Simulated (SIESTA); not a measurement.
SIESTA 5.4.2, DFT, PBE, numerical atomic orbitals DZP, PseudoDojo PBE standard norm-conserving (rewritten from UPF to PSML): HgF2, supercell, atoms displaced (from the phase in space group 225, mp-8177) (F16Hg8), 24 atoms. Basis and mesh were picked for this test and aren't claimed converged.

* **cell**: 7.86, 7.86, 7.86 Å; 60, 60, 60°
* **distance to the nearest atom**: 2.30 to 2.40 Å
* **task**: scf
* **k mesh**: 2×2×2
* **PAO.BasisSize**: DZP
* **PAO.EnergyShift**: 0.01 Ry
* **ElectronicTemperature**: 300 K
* **MaxSCFIterations**: 200
* **SCF.Mixer.Method**: Pulay
* **SCF.Mixer.Weight**: 0.25
* **SCF.Mixer.History**: 6
* **SCF.DM.Tolerance**: 0.0001
* **Diag.ParallelOverK**: true
* **SolutionMethod**: diagon (default)
* **Diag.Algorithm**: Divide-and-Conquer (default)
* **SCF.Mix**: Hamiltonian (default)
* **SCF.H.Tolerance**: 0.001 eV (default)
* **SCF.Mixer.Variant**: stable (default)
* **k-points (reference run)**: 8
* **basis orbitals (reference run)**: 360
* **electrons (reference run)**: 272
* **real-space mesh (reference run)**: 128×128×128

```xyz
24
Lattice="0.0000 5.5564 5.5564 5.5564 0.0000 5.5564 5.5564 5.5564 0.0000" Properties=species:S:1:pos:R:3 pbc="T T T"
F      4.1937     4.1381     4.1540
F      1.4520     1.4507     1.3801
F      6.9264     6.9172     4.1709
F      4.1855     4.2296     1.4283
F      6.9335     4.2004     6.9554
F      4.1256     1.3880     4.1340
F      9.7581     6.9302     6.9453
F      6.9698     4.1604     4.1223
F      4.1471     6.9524     6.9737
F      1.3957     4.1476     4.1689
F      6.9708     9.7059     6.9323
F      4.1398     6.9373     4.1833
F      7.0093     6.9169     9.6635
F      4.1336     4.1736     6.9589
F      9.7009     9.7655     9.7037
F      6.9301     6.8783     6.9832
Hg     0.0373     5.5414     5.5475
Hg     8.3304     8.3159    11.0733
Hg     8.3365     5.5359     2.8493
Hg     5.5274     8.2876     8.3222
Hg    11.0879     8.3111     8.3248
Hg     2.8132     5.5742     2.7822
Hg     8.3323     8.2855     5.5910
Hg     5.5452     5.5761     5.6100
```

Differences are taken against the run with MeshCutoff = 1000 Ry; no run here is proven converged. Single runs; times are not shown.

Measured:

```csv
setting,mesh,energy against the reference,difference in forces (largest component),difference in pressure
the reference,128×128×128,—,—,—
MeshCutoff = 400 Ry,80×80×80,−0.22 meV/atom,58 meV/Å,0.040 GPa
MeshCutoff = 300 Ry,72×72×72,−0.78 meV/atom,42 meV/Å,0.069 GPa
MeshCutoff = 200 Ry,60×60×60,−2.5 meV/atom,55 meV/Å,0.089 GPa
MeshCutoff = 100 Ry,40×40×40,−36 meV/atom,68 meV/Å,0.54 GPa
```

### Question
Estimate the difference from the reference for MeshCutoff = 600 Ry.

### Answer
mesh: 96×96×96; energy against the reference: −0.086 meV/atom; difference in forces (largest component): 36 meV/Å; difference in pressure: 0.012 GPa. Total energies are compared here; the mesh comes in steps, so neighbouring cutoffs can share one.
